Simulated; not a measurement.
## Quick settings and what they miss: Cd3Pd (P1, 4 atoms in the cell)

Self-consistent single point.

```xyz
4
Lattice="-2.0710 2.0710 4.3534 2.0710 -2.0710 4.3534 2.0710 2.0710 -4.3534" Properties=species:S:1:pos:R:3 pbc="T T T"
Cd     0.0236     2.0820     2.2218
Cd     2.0744     0.0132     2.2326
Cd    -0.0342     0.0042     4.4003
Pd     0.0072    -0.0284    -0.1479
```

Method: LDA (PW92), default PAW files made with PBE (plane waves).

Base settings: basis.ecutwfc = 30.9 Ry; kpoints.mp_grid.grid = 7 7 9; hamiltonian.xc = lda; hamiltonian.pseudopotentials = {kind: paw} (the program's default PAW files); scf.occupations.method = gaussian; scf.occupations.width = 0.0037 Ry.

Tight run (finer mesh or higher cutoff; not a proven limit): basis.ecutwfc: 30.9 Ry → 43.4 Ry; kpoints.mp_grid.grid: 7 7 9 → 10 10 13; scf.convergence.dr2_threshold: default (1e-07 eV) → 1e-09 eV. It gave Fermi level (on the code's own zero) 16.31 eV; pressure -6.38 GPa; largest force (vector length) 0.391 eV/Å.

Quick runs, as changes from the base:
- A: the base itself
- B: basis.ecutwfc: 30.9 Ry → 24.6 Ry; kpoints.mp_grid.grid: 7 7 9 → 2 2 2; scf.occupations.width: 0.0037 Ry → 0.01 Ry
- C: kpoints.mp_grid.grid: 7 7 9 → 4 4 4
- D: basis.ecutwfc: 30.9 Ry → 18.4 Ry; kpoints.mp_grid.grid: 7 7 9 → 1 1 1; scf.convergence.dr2_threshold: default (1e-07 eV) → 0.0001 eV
- E: basis.ecutwfc: 30.9 Ry → 15.4 Ry; kpoints.mp_grid.grid: 7 7 9 → 2 2 2; hamiltonian.xc: lda → pbesol [PBEsol]
- F: basis.ecutwfc: 30.9 Ry → 21.7 Ry; kpoints.mp_grid.grid: 7 7 9 → 4 4 4; kpoints.mp_grid.shift: default → 0.5 0.5 0.5

Energies are extrapolated to zero smearing width, which holds to low order in the width alone.

Dashes: energy of E, another energy zero.

† marks runs with another functional, U, potentials or spin treatment: their distance from the tight run is not a convergence error alone.

The count of work is k-points × plane waves × bands × iterations; it is no time. 

Pressures in the table are the program's without its Pulay estimate, at a fixed set of plane waves; the tight run's value above holds the estimate.

The starting cell comes from a database of computed structures (which also holds hypothetical and non-ambient phases and stackings), without a prior relaxation at this level. Its atoms were displaced at random from the sites of space group no. 139. Spin polarisation is off. In the base run, with a pressure of about -6 GPa the cell is away from its equilibrium volume at this level.

```tsv
run	energy less tight (meV/atom)	pressure less tight (GPa)	largest miss in a force vector (eV/Å)	count of work / tight
A	0.4	-0.01	0.009	0.15
B	-0.4	-3.39	0.100	0.0040
C	-9.3	0.25	0.015	0.025
D	3846.5	-63.51	1.358	0.00038
E†	–	-402.91	0.328	0.0019
F	214.0	-16.88	0.100	0.011
```

Among the runs at the tight run's level, the energy misses run from 0.4 to 3846.5 meV/atom.

Keys are those of the program.
